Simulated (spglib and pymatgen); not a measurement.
```cif
data_Mo12N4Pd4Pt4
_chemical_formula_sum 'Mo12 Pd4 Pt4 N4'
_space_group_name_H-M_alt 'P213'
_space_group_IT_number 198
_space_group_name_Hall 'P 2ac 2ab 3'
_cell_length_a 6.88791
_cell_length_b 6.88791
_cell_length_c 6.88791
_cell_angle_alpha 90.000
_cell_angle_beta 90.000
_cell_angle_gamma 90.000
loop_
_atom_site_label
_atom_site_type_symbol
_atom_site_symmetry_multiplicity
_atom_site_Wyckoff_symbol
_atom_site_fract_x
_atom_site_fract_y
_atom_site_fract_z
_atom_site_occupancy
Mo1 Mo 12 b 0.12440 0.80020 0.04787 1
Pd1 Pd 4 a 0.19118 0.19118 0.19118 1
Pt1 Pt 4 a 0.55924 0.55924 0.55924 1
N1 N 4 a 0.87576 0.87576 0.87576 1
```

Task: List the strongest reflections for neutron radiation (λ = 1.5401 Å).

Result: Simulated powder pattern, neutron, λ = 1.5401 Å (kinematic, ideal powder, no thermal factors, coherent scattering alone; the 30 strongest lines at most, above 1 %, up to 2θ = 90°):

```csv
2θ (°),I/Imax (%),hkl
18.19,4.9,(110)
22.33,2.6,(111)
28.95,14,(201)+(210)
31.79,6.5,(211)
36.87,2.8,(220)
39.19,100,(221)
41.41,28,(310)+(301)
43.53,68,(311)
45.57,11,(222)
47.54,2.6,(320)+(302)
49.46,41,(321)+(312)
53.13,5.0,(400)
54.90,3.2,(401)+(322)
56.63,29,(411)+(330)
58.33,7.4,(331)
60.00,8.4,(402)+(420)
61.64,13,(421)+(412)
63.25,9.7,(332)
66.42,3.9,(422)
67.97,5.4,(403)+(430)
69.51,83,(413)+(431)
71.03,2.7,(511)+(333)
74.03,78,(502)+(520)
75.52,4.6,(521)+(512)
81.37,9.1,(433)+(503)
82.81,17,(531)+(513)
84.26,27,(442)+(600)
85.69,3.8,(601)+(610)
87.13,26,(532)+(611)
89.99,2.9,(602)+(620)
```

The structure is the DFT-relaxed one (GGA, GGA+U or r2SCAN) of Materials Project entry mp-1221504. By spglib and pymatgen, symprec 0.01 Å.
